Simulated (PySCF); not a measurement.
C₄H₆ClF, SMILES C=C(Cl)[C@H](C)F. Geometry: ωB97X-D3(BJ)/def2-SVP. The structure was generated by enumeration; whether it is a known compound was not checked. Other conformers were not sampled.

The numbers are results of PySCF with ωB97X-D3(BJ)/def2-SVP, not measurements.

Harmonic wavenumbers (cm⁻¹): 80, 225, 232, 296, 348, 421, 464, 595, 727, 756, 861, 944, 949, 1075, 1132, 1148, 1207, 1359, 1377, 1407, 1412, 1470, 1480, 1764, 3083, 3087, 3185, 3197, 3199, 3310. Rotational constants (GHz): 4.366, 2.059, 1.543; symmetry number 1.

### Question
Work out the zero-point energy and the ideal-gas rigid-rotor harmonic-oscillator thermochemistry at 298.15 K and 1 atm.

### Answer
ZPE = ½ Σ hcν = ½ × 40787 cm⁻¹ = 243.96 kJ/mol. H − E(el) = 263.80 kJ/mol. Entropy in J/(mol K): translation 167.20, rotation 115.23, vibration 57.03, total 339.46. G − E(el) = 162.59 kJ/mol. Cp = 105.17 J/(mol K). Modes under 150 cm⁻¹ make the vibrational entropy uncertain.
